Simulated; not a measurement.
HfOBr, SMILES [O]=[Hf][Br] (connectivity only; charge and spin as stated), neutral, multiplicity 2.

Geometry optimised at B3LYP-D3(BJ)/def2-TZVP. The spin state was assumed, not searched. The def2 effective core potentials stand for the cores of Hf; spin–orbit coupling is left out.

Two levels are set side by side: PBE/def2-TZVPD and PBE0/def2-TZVPD. Energy differences of separate SCF runs at the same geometry; the states with an electron removed or added have multiplicity 1 and 1. Differences are taken from unrounded values.

```csv
quantity,PBE0,PBE,PBE minus PBE0
vertical ionisation energy (eV),7.71,7.61,-0.09
vertical electron affinity (eV),1.73,1.71,-0.02
```

On these quantities the two levels nearly agree.
